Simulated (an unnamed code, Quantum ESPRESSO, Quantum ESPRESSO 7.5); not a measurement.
**Work function of Re(0001), 4 layers, one monolayer of Br on top sites**

Wanted: work functions and the surface dipole of Re(0001), 4 layers, one monolayer of Br on top sites at several levels, with their cost.

Main program and level: Quantum ESPRESSO 7.5; plane-wave DFT, PBE, GBRV ultrasoft pseudopotentials (geometry and cross-check by the unnamed code with PAW datasets; geometry under PBE).

## Step 1: Starting point

The cell holds 5 atoms: 4 Re and 1 Br. Cell: a = 2.760 Å, b = 2.760 Å, c = 25.686 Å, α = 90.0°, β = 90.0°, γ = 60.0°. It derives from Re. Vacuum lies along c.

This run has no spin polarisation although its electron count is odd. A spin-polarised state was not tried and may lie lower.

## Step 2: Geometry from the unnamed code

A relaxation in the unnamed code fixes the structure of this slab for the runs on it.

input.yaml

```yaml
crystal:
  lattice:
    - [2.76, 0.0, 0.0]
    - [1.38, 2.3902301144, 0.0]
    - [0.0, 0.0, 25.6861]
  atoms:
    - { symbol: Re, position: [0.6666666667, 0.6666666667, 0.3231319663] }
    - { symbol: Re, position: [0.0, 0.0, 0.409898739] }
    - { symbol: Re, position: [0.6666666667, 0.6666666667, 0.4966655117] }
    - { symbol: Re, position: [0.0, 0.0, 0.5834322844] }
    - { symbol: Br, position: [0.0, 0.0, 0.688936818] }
kpoints:
  mp_grid: { grid: [12, 12, 1] }
hamiltonian:
  xc: pbe
scf:
  occupations: { method: fermi_dirac, width: 0.1 }
  convergence: { dr2_threshold: 1.0e-08 }
efield:
  axis: 3
  dipole_correction: true
  ramp_position: 0.97
  ramp_width: 0.04
relax:
  f_tol: 0.01
  constraints: [{ sites: [0, 1] }]
output:
  write_potential: true
  write_density: true
  volumetric_format: npy
```

Run with:

```console
$ dft run input.yaml --threads 4 --pin off --max-ram 8192MiB --backend cpu --events-out ev --progress --plain --runs-dir out
```

Numbers of over 12 decimals in the logs are rounded to 6 here.

What it wrote:

```text
Engine: dft, aarch64-unknown-linux-gnu
Pseudopotentials: kind: paw
Pseudopotential: Re, paw, valence charge 15, recommended cutoff 420 eV (normal), Re.paw
Pseudopotential: Br, paw, valence charge 7, recommended cutoff 420 eV (normal), Br.paw
Functional definition: PBE
  parameter kappa = 0.804
  parameter beta = 0.066725
  exchange = pbe_x(kappa = kappa, mu = beta*pi^2/3)
  correlation = pbe_c(beta = beta)
Crystal: 5 atoms, lattice volume = 169.452 Å³
Basis set: ecut = 420 eV, 3319 PW (Γ), exchange–correlation on 40×40×360 points (8 copies of the dense FFT grid, shifted against one another)
Bands: 41, of which v1, the nominal top of the filled ones, is band 34 counted from 1 (33 counted from 0)
Symmetry: 6 space group operations
Space group: P3m1 (ITA 156), of the structure as read, at distance tolerance 5.5e-5 Å
k-points: 19 of 144 (time reversal used)
Non-local potential: Re, projectors of the file, l = 0: 3, l = 1: 2, l = 2: 2, l = 3: 1
Non-local potential: Br, projectors of the file, l = 0: 2, l = 1: 2, l = 2: 2
PAW form: soft (Blöchl's): semilocal exchange-correlation on the pseudo side does not see the compensation charge
PAW one-centre angular grid: Re, 590 points (default); XC on 64 Gauss nodes
PAW one-centre angular grid: Br, 110 points (default); XC on 64 Gauss nodes
Initial density: superposition of atomic densities (neutral atoms: chi_scale 0, normalization atom), corrected by the library's trained network
Initial wavefunctions: pseudopotential atomic-orbital guess
Functional: x = pbe(κ = 0.804, μ = 0.219515), c = pbe(β = 0.066725)
SCF iter   1: F=—  HF=-46253.220325 eV  |F-HF|=—  |Δ(HF+E_count)|=         —  Δρ=1.26e-2  dr2=1.07e1  ethr=1.77e-3  p=0.055 e·Å  D=5.85e-2 V/Å  ΔV_dip=-1.50 eV  dr2_dipole=6.73e0  V_vac-E_F(+/−)=3.83/5.33 eV  ⟨swp⟩=8.5  Hψ=3740  notcnv=0
efield: sawtooth ramp at fractional position 0.9700 (set: `efield.ramp_position`, or a place that a band, a saddle search or an elastic batch's reference lends), width 0.0400; the density the first Hamiltonian is built on has a dipole p = 0.055 e·Å; the dipole correction subtracts the counter field D = 5.85e-2 V/Å, which shifts the + side's vacuum level by -1.50 eV against the − side's; the planar-averaged density in the ramp window peaks in size at 3.5e-5 e/Å³
preconditioner: auto → LDOS  [metal: Δε(μ)=0.023 eV  Ē_g=6.276 eV  σ=0.100 eV  W_gap=0.06  n_scr=18 (ndim 8)  ℏωp=16.9 eV  f_vac=0.493  D(μ)=4.72/eV (n_scr^D=18)  β→1.0]
SCF iter   2: F=—  HF=-46253.062083 eV  |F-HF|=—  |Δ(HF+E_count)|=   1.58e-1  Δρ=3.91e-3  dr2=2.00e-1  ethr=1.77e-3  p=0.029 e·Å  D=3.08e-2 V/Å  ΔV_dip=-0.79 eV  dr2_dipole=1.20e-3  V_vac-E_F(+/−)=4.24/5.03 eV  ⟨swp⟩=2.0  Hψ=1031  notcnv=0  defer=2
SCF iter   3: F=—  HF=-46253.058141 eV  |F-HF|=—  |Δ(HF+E_count)|=   3.94e-3  Δρ=2.62e-3  dr2=6.89e-2  ethr=2.98e-4  p=0.035 e·Å  D=3.69e-2 V/Å  ΔV_dip=-0.95 eV  dr2_dipole=7.00e-3  V_vac-E_F(+/−)=4.13/5.08 eV  ⟨swp⟩=2.3  Hψ=1371  notcnv=0  defer=4
SCF iter   4: F=—  HF=-46253.049691 eV  |F-HF|=—  |Δ(HF+E_count)|=   8.45e-3  Δρ=6.35e-4  dr2=4.13e-3  ethr=1.03e-4  p=0.032 e·Å  D=3.47e-2 V/Å  ΔV_dip=-0.89 eV  dr2_dipole=8.22e-4  V_vac-E_F(+/−)=4.16/5.05 eV  ⟨swp⟩=2.0  Hψ=1048  notcnv=0  defer=4
SCF iter   5: F=—  HF=-46253.049420 eV  |F-HF|=—  |Δ(HF+E_count)|=   2.71e-4  Δρ=1.49e-4  dr2=1.35e-4  ethr=6.16e-6  p=0.032 e·Å  D=3.38e-2 V/Å  ΔV_dip=-0.87 eV  dr2_dipole=5.86e-6  V_vac-E_F(+/−)=4.17/5.04 eV  ⟨swp⟩=2.1  Hψ=1135  notcnv=0  defer=4
SCF iter   6: F=—  HF=-46253.049422 eV  |F-HF|=—  |Δ(HF+E_count)|=   2.33e-6  Δρ=5.11e-5  dr2=1.22e-5  ethr=2.01e-7  p=0.031 e·Å  D=3.35e-2 V/Å  ΔV_dip=-0.86 eV  dr2_dipole=2.62e-7  V_vac-E_F(+/−)=4.18/5.04 eV  ⟨swp⟩=2.9  Hψ=1519  notcnv=0  defer=4
SCF iter   7: F=—  HF=-46253.049433 eV  |F-HF|=—  |Δ(HF+E_count)|=   1.10e-5  Δρ=1.98e-5  dr2=2.46e-6  ethr=1.81e-8  p=0.031 e·Å  D=3.36e-2 V/Å  ΔV_dip=-0.86 eV  dr2_dipole=4.75e-7  V_vac-E_F(+/−)=4.17/5.03 eV  ⟨swp⟩=2.7  Hψ=1253  notcnv=0  defer=4
SCF iter   8: F=—  HF=-46253.049432 eV  |F-HF|=—  |Δ(HF+E_count)|=   1.55e-6  Δρ=8.10e-6  dr2=2.07e-7  ethr=3.68e-9  p=0.031 e·Å  D=3.34e-2 V/Å  ΔV_dip=-0.86 eV  dr2_dipole=6.00e-9  V_vac-E_F(+/−)=4.17/5.03 eV  ⟨swp⟩=2.3  Hψ=1164  notcnv=0  defer=2
SCF iter   9: F=—  HF=-46253.049432 eV  |F-HF|=—  |Δ(HF+E_count)|=   2.39e-8  Δρ=2.86e-6  dr2=3.25e-8  ethr=3.09e-10  p=0.031 e·Å  D=3.34e-2 V/Å  ΔV_dip=-0.86 eV  dr2_dipole=2.11e-9  V_vac-E_F(+/−)=4.17/5.03 eV  ⟨swp⟩=2.9  Hψ=1475  notcnv=0  defer=2
SCF iter  10: F=-46253.049432 eV  HF=-46253.049432 eV  |F-HF|=3.35e-10  |Δ(HF+E_count)|=   2.96e-8  Δρ=1.02e-6  dr2=2.46e-9  ethr=1.49e-11  p=0.031 e·Å  D=3.34e-2 V/Å  ΔV_dip=-0.86 eV  dr2_dipole=2.22e-10  V_vac-E_F(+/−)=4.17/5.03 eV  ⟨swp⟩=10.9  Hψ=5873  notcnv=0
SCF 1 converged in 10 iterations: F = -46253.049432 eV  dr2 = 2.46e-9
  greatest PAW one-centre occupation: 1.000 electrons in one spin orbital (limit 2), on the Re atom at site 2 (counted from 0), in its partial waves of l = 0
relax step   1: F+E_penalty+E_count = -46253.04943196 eV  Δ(F+E_penalty+E_count) = +0.000e0 eV  max|allowed force component| = 1.430e0 eV/Å  Δτ_max = 0.0000 Å  (10 SCF iters, accepted)
Initial density: handed on by an earlier stage of this run
Initial wavefunctions: those handed on with the density
SCF iter   1: F=—  HF=-46253.178507 eV  |F-HF|=—  |Δ(HF+E_count)|=         —  Δρ=1.32e-2  dr2=2.35e0  ethr=3.10e-3  p=0.031 e·Å  D=3.34e-2 V/Å  ΔV_dip=-0.86 eV  dr2_dipole=3.10e-1  V_vac-E_F(+/−)=4.28/5.14 eV  ⟨swp⟩=6.6  Hψ=2543  notcnv=0
efield: sawtooth ramp at fractional position 0.9700 (set: `efield.ramp_position`, or a place that a band, a saddle search or an elastic batch's reference lends), width 0.0400; the density the first Hamiltonian is built on has a dipole p = 0.031 e·Å; the dipole correction subtracts the counter field D = 3.34e-2 V/Å, which shifts the + side's vacuum level by -0.86 eV against the − side's; the planar-averaged density in the ramp window peaks in size at 9.9e-7 e/Å³
preconditioner: auto → LDOS  [metal: Δε(μ)=0.114 eV  Ē_g=6.319 eV  σ=0.100 eV  W_gap=0.28  n_scr=18 (ndim 8)  ℏωp=16.9 eV  f_vac=0.502  D(μ)=3.59/eV (n_scr^D=16)  β→1.0]
SCF iter   2: F=—  HF=-46253.125091 eV  |F-HF|=—  |Δ(HF+E_count)|=   5.34e-2  Δρ=9.11e-3  dr2=7.36e-1  ethr=3.10e-3  p=0.039 e·Å  D=4.21e-2 V/Å  ΔV_dip=-1.08 eV  dr2_dipole=3.64e-2  V_vac-E_F(+/−)=3.99/5.07 eV  ⟨swp⟩=2.1  Hψ=1347  notcnv=0  defer=4
[...]
SCF iter   5: F=—  HF=-46253.143881 eV  |F-HF|=—  |Δ(HF+E_count)|=   2.96e-6  Δρ=7.63e-5  dr2=1.70e-5  ethr=7.18e-7  p=0.034 e·Å  D=3.62e-2 V/Å  ΔV_dip=-0.93 eV  dr2_dipole=3.94e-6  V_vac-E_F(+/−)=4.14/5.07 eV  ⟨swp⟩=2.4  Hψ=1238  notcnv=0  defer=4
SCF iter   6: F=—  HF=-46253.143905 eV  |F-HF|=—  |Δ(HF+E_count)|=   2.46e-5  Δρ=2.77e-5  dr2=1.69e-6  ethr=2.54e-8  p=0.034 e·Å  D=3.64e-2 V/Å  ΔV_dip=-0.93 eV  dr2_dipole=1.62e-7  V_vac-E_F(+/−)=4.13/5.07 eV  ⟨swp⟩=2.7  Hψ=1281  notcnv=0  defer=4
SCF iter   7: F=—  HF=-46253.143905 eV  |F-HF|=—  |Δ(HF+E_count)|=   2.80e-7  Δρ=6.93e-6  dr2=1.04e-7  ethr=2.53e-9  p=0.034 e·Å  D=3.63e-2 V/Å  ΔV_dip=-0.93 eV  dr2_dipole=1.36e-9  V_vac-E_F(+/−)=4.13/5.07 eV  ⟨swp⟩=2.7  Hψ=1366  notcnv=0  defer=4
SCF iter   8: F=—  HF=-46253.143906 eV  |F-HF|=—  |Δ(HF+E_count)|=   9.68e-8  Δρ=2.73e-6  dr2=1.16e-8  ethr=1.49e-11  p=0.034 e·Å  D=3.63e-2 V/Å  ΔV_dip=-0.93 eV  dr2_dipole=2.80e-11  V_vac-E_F(+/−)=4.13/5.07 eV  ⟨swp⟩=11.8  Hψ=6280  notcnv=0
SCF iter   9: F=-46253.143906 eV  HF=-46253.143906 eV  |F-HF|=7.42e-10  |Δ(HF+E_count)|=   3.21e-8  Δρ=5.23e-7  dr2=7.89e-10  ethr=1.49e-11  p=0.034 e·Å  D=3.63e-2 V/Å  ΔV_dip=-0.93 eV  dr2_dipole=1.35e-10  V_vac-E_F(+/−)=4.13/5.07 eV  ⟨swp⟩=10.0  Hψ=5283  notcnv=0
SCF 3 converged in 9 iterations: F = -46253.143906 eV  dr2 = 7.89e-10
relax step   3: F+E_penalty+E_count = -46253.14390561 eV  Δ(F+E_penalty+E_count) = -9.347e-2 eV  max|allowed force component| = 2.381e-1 eV/Å  Δτ_max = 0.0824 Å  (9 SCF iters, accepted)
[...]
relax step   4: F+E_penalty+E_count = -46253.14595556 eV  Δ(F+E_penalty+E_count) = -2.050e-3 eV  max|allowed force component| = 2.619e-2 eV/Å  Δτ_max = 0.0329 Å  (8 SCF iters, accepted)
SCF iter   1: F=—  HF=-46253.146583 eV  |F-HF|=—  |Δ(HF+E_count)|=         —  Δρ=8.44e-4  dr2=6.76e-3  ethr=1.20e-4  p=0.035 e·Å  D=3.74e-2 V/Å  ΔV_dip=-0.96 eV  dr2_dipole=6.59e-4  V_vac-E_F(+/−)=4.11/5.07 eV  ⟨swp⟩=2.2  Hψ=1472  notcnv=0  defer=4
efield: sawtooth ramp at fractional position 0.9700 (set: `efield.ramp_position`, or a place that a band, a saddle search or an elastic batch's reference lends), width 0.0400; the density the first Hamiltonian is built on has a dipole p = 0.035 e·Å; the dipole correction subtracts the counter field D = 3.74e-2 V/Å, which shifts the + side's vacuum level by -0.96 eV against the − side's; the planar-averaged density in the ramp window peaks in size at 1.1e-6 e/Å³
preconditioner: auto → LDOS  [metal: Δε(μ)=0.115 eV  Ē_g=6.264 eV  σ=0.100 eV  W_gap=0.28  n_scr=18 (ndim 8)  ℏωp=16.9 eV  f_vac=0.499  D(μ)=3.76/eV (n_scr^D=16)  β→1.0]
SCF iter   2: F=—  HF=-46253.146292 eV  |F-HF|=—  |Δ(HF+E_count)|=   2.91e-4  Δρ=3.62e-4  dr2=1.39e-3  ethr=1.01e-5  p=0.035 e·Å  D=3.77e-2 V/Å  ΔV_dip=-0.97 eV  dr2_dipole=1.22e-5  V_vac-E_F(+/−)=4.10/5.07 eV  ⟨swp⟩=2.0  Hψ=1172  notcnv=0  defer=4
SCF iter   3: F=—  HF=-46253.146216 eV  |F-HF|=—  |Δ(HF+E_count)|=   7.62e-5  Δρ=1.34e-4  dr2=1.68e-4  ethr=2.07e-6  p=0.035 e·Å  D=3.75e-2 V/Å  ΔV_dip=-0.96 eV  dr2_dipole=4.39e-6  V_vac-E_F(+/−)=4.10/5.07 eV  ⟨swp⟩=2.0  Hψ=1106  notcnv=0  defer=4
SCF iter   4: F=—  HF=-46253.146196 eV  |F-HF|=—  |Δ(HF+E_count)|=   1.98e-5  Δρ=2.57e-5  dr2=4.41e-6  ethr=2.50e-7  p=0.035 e·Å  D=3.75e-2 V/Å  ΔV_dip=-0.96 eV  dr2_dipole=4.00e-7  V_vac-E_F(+/−)=4.11/5.07 eV  ⟨swp⟩=3.0  Hψ=1278  notcnv=0  defer=4
SCF iter   5: F=—  HF=-46253.146225 eV  |F-HF|=—  |Δ(HF+E_count)|=   2.88e-5  Δρ=6.63e-6  dr2=7.80e-8  ethr=6.58e-9  p=0.035 e·Å  D=3.75e-2 V/Å  ΔV_dip=-0.96 eV  dr2_dipole=1.70e-8  V_vac-E_F(+/−)=4.11/5.07 eV  ⟨swp⟩=2.6  Hψ=1325  notcnv=0  defer=4
SCF iter   6: F=—  HF=-46253.146225 eV  |F-HF|=—  |Δ(HF+E_count)|=   1.59e-7  Δρ=2.46e-6  dr2=1.79e-8  ethr=1.49e-11  p=0.035 e·Å  D=3.75e-2 V/Å  ΔV_dip=-0.96 eV  dr2_dipole=1.32e-9  V_vac-E_F(+/−)=4.11/5.07 eV  ⟨swp⟩=12.3  Hψ=6484  notcnv=0
SCF iter   7: F=-46253.146225 eV  HF=-46253.146225 eV  |F-HF|=8.72e-9  |Δ(HF+E_count)|=   3.51e-8  Δρ=9.04e-7  dr2=1.55e-9  ethr=1.49e-11  p=0.035 e·Å  D=3.75e-2 V/Å  ΔV_dip=-0.96 eV  dr2_dipole=2.00e-10  V_vac-E_F(+/−)=4.11/5.07 eV  ⟨swp⟩=11.3  Hψ=5639  notcnv=0
SCF 5 converged in 7 iterations: F = -46253.146225 eV  dr2 = 1.55e-9
relax step   5: F+E_penalty+E_count = -46253.14622496 eV  Δ(F+E_penalty+E_count) = -2.694e-4 eV  max|allowed force component| = 5.977e-3 eV/Å  Δτ_max = 0.0131 Å  (7 SCF iters, accepted)
NSCF: frozen V_eff on 19 k-points
the band table was solved once a step of the walk had ended and its energy, with any forces and stress, was formed, with the checks that follow a solve (3926 applications of the Hamiltonian). They found nothing against the state; the energy, forces and stress were not computed again (output.eigenvalues in the input reference)
WARN: The output density's exchange-correlation potential varies sharply where the density is thin. Do not read a vacuum level from v_tot or v_xc, or from such a field of the output density. On a cell that repeats whose density bears no net charge and no dipole along the vacuum's axis use v_es (v_loc + v_h of the components); under efield.dipole_correction with no amplitude use v_es + v_field, which holds any externa [...]
SCF converged after 7 iterations
Free energy (F): -46253.146225 eV
Harris-Foulkes:  -46253.146225 eV  (|F-HF|=8.72e-9)
Internal energy: -46253.020306 eV  (E = F + TS)
E sigma→0 (E₀):  -46253.083266 eV
Entropy (-TS):   -0.125919 eV (-25.184 meV/atom)
Fermi energy:    6.978121 eV
Dipole field:    D = 0.037512 V/Å  (p = 0.035128 e·Å, saw-weighted, corrected)
Work function:   Φ+ = 4.1054 eV   Φ− = 5.0689 eV
Levels:          The Fermi level and band energies are counted from a zero that moves with the ramp; work functions are not
--- Per-component energies (eV) ---
  E_band       = -1305.091715
  E_kinetic    = 2295.338905
  E_local      = -97349.966930  (includes V_loc(G=0)·N_el)
  E_nonlocal   = 267.510266
  E_hartree    = 47692.085025
  E_xc         = -1877.988762
  E_vxc        = -1316.958016  (∫ρ·V_xc dr)
  E_paw        = -36883.310650  (= ΣΔE_a)
  E_vpaw       = -585.955295  (= ΣTr[D̂ρ^β])
  E_aug_tail   = -0.000302  (compensation charges beyond the density's cutoff)
  E_efield     = 0.000659  (sawtooth field / dipole correction)
  E_vefield    = 0.779040  (∫n·V_field dr)
  E_ewald      = 39603.311482
  E_smearing   = -0.125919  (= −TS)
  E_closure    = 0.000000  (closes the sum)
  Σ components = -46253.146225   (vs F -46253.146225, Δ=0.00e0)
--- Forces (eV/Å), atoms counted from 1 ---
  atom   1  Re     0.00000000    -0.00000000     1.16694993
  atom   2  Re    -0.00000000     0.00000000    -1.17372050
  atom   3  Re    -0.00000000    -0.00000000     0.00597697
  atom   4  Re     0.00000000     0.00000000     0.00055551
  atom   5  Br     0.00000000     0.00000000     0.00024652
  max |Σ_I F_I| component: 8.44e-6 eV/Å
--- Band table (eV; the first three rows and the last of 19) ---
  k-point 0: bands = [... 30 lower, 5.8391, 6.0796, 6.0796, 7.1172, 7.7866, 7.7866, 8.5773, 8.5773, ... 3 higher]
  k-point 1: bands = [... 30 lower, 6.0146, 6.0526, 6.2927, 6.7553, 7.4286, 7.6498, 8.0688, 8.4257, ... 3 higher]
  k-point 2: bands = [... 30 lower, 6.0948, 6.2098, 6.4639, 6.5831, 6.8666, 7.2902, 7.5672, 8.0582, ... 3 higher]
  k-point 18: bands = [... 30 lower, 5.3990, 5.4591, 5.4781, 6.8488, 7.7264, 9.1320, 9.2960, 10.0939, ... 3 higher]
--- Relaxed structure (5 steps of the walk, 5 accepted, 0 SCFs on fresh bases) ---
  F+E_penalty+E_count = -46253.14622496 eV   max|allowed force component| = 5.977e-3 eV/Å
  atoms:
    - { symbol: Re, position: [0.666667, 0.666667, 0.323132] }
    - { symbol: Re, position: [0, 0, 0.409899] }
    - { symbol: Re, position: [0.666667, 0.666667, 0.499735] }
    - { symbol: Re, position: [-4.666397670808668e-19, 0, 0.582981] }
    - { symbol: Br, position: [-5.298687048035657e-18, 0, 0.683809] }
```

The job ended after 16 s (4 threads of Arm Neoverse V2, shared host; peak memory 0.49 GiB).

Step by step:

```
step  energy less that of the first step (eV)  largest force component (eV/Å)
   1                                   0.0000                          1.4300
   2                                  -0.0010                          1.8520
   3                                  -0.0945                          0.2381
   4                                  -0.0965                          0.0262
   5                                  -0.0968                          0.0060
```

Forces are held to the 6 operations that the run works with; a distortion that breaks them can't arise in this run.

The atoms that moved most (Å):

```csv
atom,dx,dy,dz,length
Br5,0.000,0.000,-0.132,0.132
Re3,0.000,0.000,0.079,0.079
Re4,0.000,0.000,-0.012,0.012
```

The relaxation lowers the energy by 19 meV an atom. Held were the atoms numbered 1 and 2; the forces quoted are those on the free ones.

This step gave:

* free energy: -46253.1462 eV
* energy at zero smearing: -46253.0833 eV
* smearing term TS: 0.1259 eV
* Fermi energy: 6.978 eV
* symmetry operations: 6
* work function of the upper face: 4.105 eV
* work function of the lower face: 5.069 eV
* dipole along the normal: 0.03513 e·Å

[end of part 1 of 5]

[Logs are printed without paths, hosts, clocks, repeated set-up lines and the standing remarks that a program may print on its own settings, such as how far it seeks lower states.]

[Hosts, paths, dates, database ids (printed as entryN), source tags and the programs' standing remarks are cut or masked in the printed files.]

[Maps of the electrostatic potential energy from the unnamed code leave out the sawtooth potential of an applied field or a dipole correction, so their vacuum need not be flat; planar profiles and work functions include it.]
